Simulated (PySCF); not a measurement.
Job for PySCF: R-MP2/6-31G* on H4Si2 (SMILES [SiH2]=[SiH2]), a point of a bond scan (R = 5.829 Å).

```python
from pyscf import gto, scf, dft, mp
from pyscf.data.elements import chemcore

mol = gto.M(
    atom='''
    Si   -1.06324955   -0.03368643    0.18321606
    Si    4.67829802    0.14822029   -0.80615066
    H    -1.87855913    1.17243647   -0.07377181
    H    -1.80226870   -1.28606454   -0.08306329
    H     5.49360760   -1.05790261   -0.54916279
    H     5.41731717    1.40059840   -0.53987131
    ''',
    basis='6-31g*',
    cart=True,
    charge=0, spin=0, verbose=3, max_memory=1800)
mf = scf.RHF(mol)
mf.conv_tol = 1e-8
mf.max_cycle = 100
mf.kernel()
if not mf.converged:
    mf = mf.newton().run(mf.mo_coeff, mf.mo_occ)
pt = mp.MP2(mf, frozen=chemcore(mol)).run()
```

The log:

```
converged SCF energy = -579.978021887504
E(RMP2) = -580.112145337504  E_corr = -0.134123450000142
E(SCS-RMP2) = -580.126966920312  E_corr = -0.148945032807949
```

The calculation finished and met its thresholds.

Cost: roughly 0.24 core-seconds.
